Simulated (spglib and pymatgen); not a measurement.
TiGa3 structure problem

A powder of TiGa3 is tetragonal.

Simulated powder pattern, Fe Kα, λ = 1.93735 Å (kinematic, ideal powder, no thermal factors, no anomalous dispersion; the 18 strongest lines at most, above 1 %, up to 2θ = 90°):

```json
[
 {"2θ (°)": "25.62", "I/Imax (%)": "1.2"},
 {"2θ (°)": "32.57", "I/Imax (%)": "2.9"},
 {"2θ (°)": "49.76", "I/Imax (%)": "1.0"},
 {"2θ (°)": "50.48", "I/Imax (%)": "100"},
 {"2θ (°)": "52.65", "I/Imax (%)": "22"},
 {"2θ (°)": "62.01", "I/Imax (%)": "27"},
 {"2θ (°)": "85.65", "I/Imax (%)": "23"}
]
```

Task: What lattice and cell parameters give these lines?

Result: Centring I, a = b = 3.7609 Å, c = 8.7369 Å, α = β = γ = 90.00°. Lines: 25.62° (002), 32.57° (101), 49.76° (103), 50.48° (112), 52.65° (004), 62.01° (200), 85.65° (204). The structure behind the pattern has space group I4/mmm (No. 139); the lines alone need not fix it.

Structure: Materials Project mp-2731, relaxed with DFT. By spglib and pymatgen, symprec 0.01 Å.
